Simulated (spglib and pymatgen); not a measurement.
Space group Immm (No. 71); a = 4.0240 Å, b = 5.5801 Å, c = 8.4343 Å, α = 90.00°, β = 90.00°, γ = 90.00°

| atom | site | symmetry | x | y | z |
|---|---|---|---|---|---|
| Lu | 4j | mm2 | 0.0000 | 0.5000 | 0.2102 |
| Al | 2a | mmm | 0.0000 | 0.0000 | 0.0000 |
| Si | 4h | m2m | 0.0000 | 0.2112 | 0.5000 |

### Question
Do the factor-group analysis of the Γ-point phonons.

### Answer
Point group mmm, 5 atoms in the primitive cell, 15 modes. Γ = 2Ag + B1g + B2g + 2B3g + 3B1u + 3B2u + 3B3u. Acoustic: B1u + B2u + B3u. IR active: 2B1u + 2B2u + 2B3u. Raman active: 2Ag + B1g + B2g + 2B3g. Silent: none. (Labels as in phonopy's character tables, standard setting.)

The structure is the DFT-relaxed one (GGA, GGA+U or r2SCAN) of Materials Project entry mp-10531. (spglib and pymatgen; tolerance 0.01 Å.)
